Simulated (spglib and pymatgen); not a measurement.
Simulated powder pattern, Co Kα, λ = 1.79026 Å (kinematic, ideal powder, no thermal factors, no anomalous dispersion; the 14 strongest lines at most, above 1 %, up to 2θ = 90°):

```
2θ (°)  I/Imax (%)
------  ----------
26.50           22
38.92           22
39.98           20
41.78           49
43.78           32
44.46           39
44.96           59
47.12           92
48.56          100
54.48           27
54.78           34
55.64           26
57.41           31
89.76           17
```

Problem. Which structure gives this pattern?
(A) AlNi9B8, Cmcm (No. 63), a = 7.1209 Å, b = 8.1111 Å, c = 10.7410 Å, α = β = γ = 90.00°
(B) Gd3Ni19B10, C2/m (No. 12), a = 13.1123 Å, b = 8.7083 Å, c = 5.7566 Å, α = γ = 90.00°, β = 91.40°
(C) Cr2(NiB2)3, Amm2 (No. 38), a = 2.9421 Å, b = 2.9586 Å, c = 20.1290 Å, α = β = γ = 90.00°
(D) GdMg3Ni8, R3m, hexagonal axes (No. 160), a = b = 4.8869 Å, c = 23.8619 Å, α = β = 90.00°, γ = 120.00°

Solution. B, Gd3Ni19B10, C2/m (No. 12), a = 13.1123 Å, b = 8.7083 Å, c = 5.7566 Å, α = γ = 90.00°, β = 91.40°

Other candidates: GdMg3Ni8, DFT-relaxed, Materials Project mp-1224816; Cr2(NiB2)3, DFT-relaxed, Materials Project mp-1226092; AlNi9B8, DFT-relaxed, Materials Project mp-1194505.

Structure: Materials Project mp-866774, relaxed with DFT. (spglib and pymatgen; tolerance 0.01 Å.)
